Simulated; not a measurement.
Species: C3H8ClGe, net charge 0, doublet state. It need not be the lowest isomer of its formula. 
Geometry from a B3LYP-D3(BJ)/def2-TZVP optimisation:
```
Ge
C 1 1.9242
H 2 1.0834 1 121.92
H 2 1.0834 3 115.92 1 174.35
C 1 1.9541 2 112.15 3 -28.00
H 5 1.0891 1 109.83 2 174.11
H 5 1.0891 6 108.85 1 120.31
H 5 1.0907 6 109.15 7 118.95
C 1 1.9541 2 112.15 3 -157.98
H 9 1.0891 1 109.83 2 -174.11
H 9 1.0891 10 108.85 1 -120.31
H 9 1.0907 10 109.15 11 -118.95
Cl 1 2.2096 2 106.46 3 87.01
```
Charge 0, spin multiplicity 2.

Total electronic energies in hartree. Correlated levels leave the core frozen unless marked. UHF or UKS for open shells. Spin-orbit coupling is left out. The frozen core is the preceding noble-gas configuration, with the filled d and f shells of earlier blocks. Non-relativistic. CBS marks a two-point X^-3 extrapolation of the correlation energy; Hartree-Fock from the larger set.

```csv
level,program,energy (Eh)
HF/STO-3G,unnamed code,-2623.28006
RI-HF/def2-TZVPP,unnamed code,-2653.21765
revPBE/def2-TZVPD,unnamed code,-2656.11915
r2SCAN-D4/def2-TZVPD,unnamed code + dftd4,___
B97M-V/def2-TZVPD,unnamed code,-2655.89884
B3LYP/def2-TZVPD,unnamed code,-2656.47171
PBE0-D3(BJ)/def2-TZVPD,unnamed code + dftd3,-2655.85193
BHLYP-D3(BJ)/def2-TZVPD,unnamed code + dftd3,___
B2PLYP-D3(BJ)/def2-TZVPD,unnamed code + dftd3,-2655.74681
PBE-QIDH/def2-TZVPD,unnamed code,___
MP2/STO-3G,unnamed code,-2623.45544
MP2/def2-TZVPP,unnamed code,-2654.02023
RI-MP2/def2-QZVPP,unnamed code,-2654.13916
CCSD/6-31G*,unnamed code,-2653.48519
"CCSD(T)/CBS(def2-TZVPP,def2-QZVPP)",unnamed code,-2654.2758
```

Q: Complete the blanks.

A: 
- r2SCAN-D4/def2-TZVPD, energy (Eh): -2656.29610
- BHLYP-D3(BJ)/def2-TZVPD, energy (Eh): -2656.32490
- PBE-QIDH/def2-TZVPD, energy (Eh): -2655.35938
